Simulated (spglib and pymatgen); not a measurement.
Hf9V4S: a form to analyse

```
CELL_PARAMETERS angstrom
      8.57942     0.00000     0.00000
     -4.28971     7.43000     0.00000
      0.00000     0.00000     8.41254
ATOMIC_POSITIONS crystal
  Hf 0.39127 0.19563 0.44887
  Hf 0.60873 0.80437 0.55113
  Hf 0.19563 0.39127 0.94887
  Hf 0.80437 0.60873 0.05113
  Hf 0.80437 0.19563 0.44887
  Hf 0.19563 0.80437 0.55113
  Hf 0.60873 0.80437 0.94887
  Hf 0.39127 0.19563 0.05113
  Hf 0.80437 0.60873 0.44887
  Hf 0.19563 0.39127 0.55113
  Hf 0.19563 0.80437 0.94887
  Hf 0.80437 0.19563 0.05113
  Hf 0.91213 0.45606 0.75000
  Hf 0.08787 0.54394 0.25000
  Hf 0.45606 0.91213 0.25000
  Hf 0.54394 0.08787 0.75000
  Hf 0.54394 0.45606 0.75000
  Hf 0.45606 0.54394 0.25000
  V  0.00000 0.00000 0.00000
  V  0.00000 0.00000 0.50000
  V  0.78603 0.89301 0.25000
  V  0.21397 0.10699 0.75000
  V  0.89301 0.78603 0.75000
  V  0.10699 0.21397 0.25000
  V  0.10699 0.89301 0.25000
  V  0.89301 0.10699 0.75000
  S  0.33333 0.66667 0.75000
  S  0.66667 0.33333 0.25000
```

**Question.** Write the same structure as an XYZ file.

**Answer.** 
```xyz
28
Lattice="8.5794 0.0000 0.0000 -4.2897 7.4300 0.0000 0.0000 0.0000 8.4125" Properties=species:S:1:pos:R:3 pbc="T T T"
Hf     2.5176     1.4536     3.7761
Hf     1.7721     5.9764     4.6364
Hf     0.0000     2.9071     7.9824
Hf     4.2897     4.5229     0.4301
Hf     6.0618     1.4536     3.7761
Hf    -1.7721     5.9764     4.6364
Hf     1.7721     5.9764     7.9824
Hf     2.5176     1.4536     0.4301
Hf     4.2897     4.5229     3.7761
Hf     0.0000     2.9071     4.6364
Hf    -1.7721     5.9764     7.9824
Hf     6.0618     1.4536     0.4301
Hf     5.8692     3.3886     6.3094
Hf    -1.5794     4.0414     2.1031
Hf     0.0000     6.7771     2.1031
Hf     4.2897     0.6529     6.3094
Hf     2.7103     3.3886     6.3094
Hf     1.5794     4.0414     2.1031
V      0.0000     0.0000     0.0000
V      0.0000     0.0000     4.2063
V      2.9129     6.6351     2.1031
V      1.3768     0.7949     6.3094
V      4.2897     5.8402     6.3094
V      0.0000     1.5898     2.1031
V     -2.9129     6.6351     2.1031
V      7.2026     0.7949     6.3094
S      0.0000     4.9533     6.3094
S      4.2897     2.4767     2.1031
```

Structure: Materials Project mp-17105, relaxed with DFT. Analysis: spglib and pymatgen, 0.01 Å.
